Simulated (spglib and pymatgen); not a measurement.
Space group I4₁/amd, origin choice 1 (No. 141); a = b = 7.054 Å, c = 6.278 Å, α = β = γ = 90.00°

```tsv
atom	site	symmetry	x	y	z
Ce	4b	-4m2	0.0000	0.0000	0.5000
Si	4a	-4m2	0.0000	0.0000	0.0000
O	16h	.m.	0.1788	0.0000	0.1692
```

List all atoms of the conventional cell.

24 atoms, in fractional coordinates:

```csv
atom,x,y,z
Ce,0.0000,0.0000,0.5000
Ce,0.0000,0.5000,0.7500
Ce,0.5000,0.0000,0.2500
Ce,0.5000,0.5000,0.0000
Si,0.0000,0.0000,0.0000
Si,0.0000,0.5000,0.2500
Si,0.5000,0.0000,0.7500
Si,0.5000,0.5000,0.5000
O,0.0000,0.1788,0.8308
O,0.0000,0.3212,0.4192
O,0.0000,0.6788,0.4192
O,0.0000,0.8212,0.8308
O,0.1788,0.0000,0.1692
O,0.1788,0.5000,0.0808
O,0.3212,0.0000,0.5808
O,0.3212,0.5000,0.6692
O,0.5000,0.1788,0.9192
O,0.5000,0.3212,0.3308
O,0.5000,0.6788,0.3308
O,0.5000,0.8212,0.9192
O,0.6788,0.0000,0.5808
O,0.6788,0.5000,0.6692
O,0.8212,0.0000,0.1692
O,0.8212,0.5000,0.0808
```

Structure: Materials Project mp-10523, relaxed with DFT. (spglib and pymatgen; tolerance 0.01 Å.)
